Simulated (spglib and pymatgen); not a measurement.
## SrLiGe$_{2}$: one structure

Space group Pnma (No. 62); a = 7.170 Å, b = 4.461 Å, c = 11.558 Å, α = β = γ = 90.00°

```csv
atom,site,symmetry,x,y,z
Li,4c,.m.,0.1241,0.2500,0.4403
Sr,4c,.m.,0.1374,0.2500,0.1443
Ge,4c,.m.,0.0353,0.2500,0.6616
Ge,4c,.m.,0.1923,0.2500,0.8555
```

Q: Compute the powder pattern for Cu Kα radiation (λ = 1.54184 Å).

A: Simulated powder pattern, Cu Kα, λ = 1.54184 Å (kinematic, ideal powder, no thermal factors, no anomalous dispersion; the 30 strongest lines at most, above 1 %, up to 2θ = 90°):

| 2θ (°) | I/Imax (%) | hkl |
|---|---|---|
| 15.33 | 47 | (002) |
| 21.35 | 25 | (011) |
| 24.73 | 67 | (111) |
| 28.17 | 79 | (112) |
| 30.95 | 65 | (004) |
| 32.03 | 100 | (210) |
| 33.17 | 73 | (113) |
| 35.69 | 9.3 | (212) |
| 38.46 | 26 | (301) |
| 39.21 | 22 | (114) |
| 40.44 | 51 | (020) |
| 40.86 | 23 | (302) |
| 44.62 | 47 | (303) |
| 45.13 | 50 | (214) |
| 47.18 | 18 | (006) |
| 51.77 | 30 | (024) |
| 55.84 | 18 | (411) |
| 57.04 | 16 | (321) |
| 58.16 | 17 | (216) |
| 58.84 | 16 | (322) |
| 61.24 | 17 | (117) |
| 61.77 | 35 | (323) |
| 63.84 | 14 | (026) |
| 68.28 | 11 | (230) |
| 68.94 | 8.4 | (133) |
| 69.15 | 12 | (307) |
| 69.64 | 12 | (415) |
| 73.61 | 15 | (513) |
| 76.84 | 10.0 | (234) |
| 83.28 | 14 | (327) |

Coordinates from mp-13139 of the Materials Project (computed, not measured). (spglib and pymatgen; tolerance 0.01 Å.)
